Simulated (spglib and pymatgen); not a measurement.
```cif
data_Al16Ce2Fe8
_chemical_formula_sum 'Ce2 Al16 Fe8'
_space_group_name_H-M_alt 'I4/mmm'
_space_group_IT_number 139
_space_group_name_Hall '-I 4 2'
_cell_length_a 8.78487
_cell_length_b 8.78487
_cell_length_c 4.97354
_cell_angle_alpha 90.000
_cell_angle_beta 90.000
_cell_angle_gamma 90.000
loop_
_atom_site_label
_atom_site_type_symbol
_atom_site_symmetry_multiplicity
_atom_site_Wyckoff_symbol
_atom_site_fract_x
_atom_site_fract_y
_atom_site_fract_z
_atom_site_occupancy
Ce1 Ce 2 a 0.00000 0.00000 0.00000 1
Al1 Al 8 i 0.00000 0.34500 0.00000 1
Al2 Al 8 j 0.00000 0.22509 0.50000 1
Fe1 Fe 8 f 0.25000 0.25000 0.25000 1
```

Question: Do the factor-group analysis of the Γ-point phonons.

Answer: Point group 4/mmm, 13 atoms in the primitive cell, 39 modes. Γ = 2A1g + 2A2g + 2B1g + 2B2g + 2Eg + A1u + 5A2u + 2B1u + 3B2u + 8Eu. Acoustic: A2u + Eu. IR active: 4A2u + 7Eu. Raman active: 2A1g + 2B1g + 2B2g + 2Eg. Silent: 2A2g + A1u + 2B1u + 3B2u. (Labels as in phonopy's character tables, standard setting.)

Structure: Materials Project mp-16486, relaxed with DFT. Analysis: spglib and pymatgen, 0.01 Å.
